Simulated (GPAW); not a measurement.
Troubleshooting GPAW: a failed run on C (P6_3/mmc, 2 atoms in the cell). The aim is a self-consistent single point with DFT PBE, plane waves, GPAW PAW datasets PBE (gpaw-data 1.0.1).

Cell that was meant: a = 2.1565 Å, b = 2.1565 Å, c = 3.5014 Å, α = 90.00°, β = 90.00°, γ = 120.00°.

Part of the input:

```python
                                [0.666667, 0.333333, 0.750000]],
              pbc=True)

calc = GPAW(mode={'name': 'pw', 'ecut': 30},
            xc='PBE',
            kpts={'size': (14, 14, 8), 'gamma': True},
            occupations={'name': 'methfessel-paxton', 'width': 0.272, 'order': 1},
```

Output, abridged:

```
Input parameters:
  convergence: {density: 1e-05}
  kpts: {gamma: True,
         size: (14, 14, 8)}
  maxiter: 150
  mode: {ecut: 30,
         name: pw}
  nbands: -8
  occupations: {name: methfessel-paxton,
                order: 1,
                width: 0.272}
  symmetry: {symmorphic: False,
             tolerance: 0.0005}
  xc: PBE

species:
  C:
    name: Carbon
    Z: 6.0
    valence: 4
    core: 2
    charge: 0.0
    file: C.PBE.gz

    # Using partial waves for C as LCAO basis

Reference energy: -2055.256231  # eV

Spin-paired calculation

Convergence criteria:
 Maximum [total energy] change in last 3 cyles: 0.0005 eV / valence electron
 Maximum integral of absolute [dens]ity change: 1e-05 electrons / valence electron
 Maximum integral of absolute [eigenst]ate change: 4e-08 eV^2 / valence electron
 Maximum number of scf [iter]ations: 150

Symmetries present (total): 24
Symmetries with fractional translations: 12
1568 k-points: 14 x 14 x 8 Monkhorst-Pack grid + [1/28,1/28,1/16]
120 k-points in the irreducible part of the Brillouin zone
       k-points in crystal coordinates                weights
   0:     0.00000000    0.00000000    0.00000000          1/1568
   1:     0.00000000    0.00000000    0.12500000          2/1568
   2:     0.00000000    0.00000000    0.25000000          2/1568
   [... 7 lines left out ...]
          ...
 119:     0.50000000    0.50000000    0.50000000          3/1568

Wave functions: Plane wave expansion
  Cutoff energy: 30.000 eV
  Number of coefficients (min, max): 2, 9
  Pulay-stress correction: 0.000000 eV/Ang^3 (de/decut=0.000000)

Occupation numbers: Methfessel-Paxton:
  width: 0.2720  # eV
  order: 1

Eigensolver

Densities:
  Coarse grid: 3*3*6 grid
  Fine grid: 6*6*12 grid
  Total Charge: 0.000000

Density mixing:
  Method: separate
  Backend: pulay
  Linear mixing parameter: 0.05
  old densities: 5
  Damping of long wavelength oscillations: 50

Hamiltonian:
  XC and Coulomb potentials evaluated on a 6*6*12 grid
  External potential:
    NoExternalPotential

XC parameters: PBE with 2 nearest neighbor stencil

Number of atoms: 2
Number of atomic orbitals: 8
Number of bands in calculation: 12
Number of valence electrons: 8
Bands to converge: occupied

Traceback (most recent call last):
   [... frames left out ...]
ValueError: could not broadcast input array from shape (0,) into shape (3,)
```

**Question.** From the messages shown, name the fault and mend the input.

**Answer.** The fault is an energy in the wrong unit; here the program stops on it instead of giving results. To fix it, convert the value to the unit that the key expects. The program stopped with an error.

An input that runs soundly differs in these lines (not the only fix; some lines may just follow from the change or write a value another way):
```diff
-calc = GPAW(mode={'name': 'pw', 'ecut': 30},
+calc = GPAW(mode={'name': 'pw', 'ecut': 900},
```

With that input, the run converged in 10 iterations: free energy E − TS (from the program's reference atoms) -9.4542 eV; Fermi level (on the code's own zero) 9.84 eV (DFT PBE, plane waves, GPAW PAW datasets PBE (gpaw-data 1.0.1)).

On the sound input: the starting cell was generated: these elements placed on a structure prototype, without a prior relaxation; it need not be a known phase or ordering of this composition. Its lattice was rescaled by a random factor within 2.5 % of one.
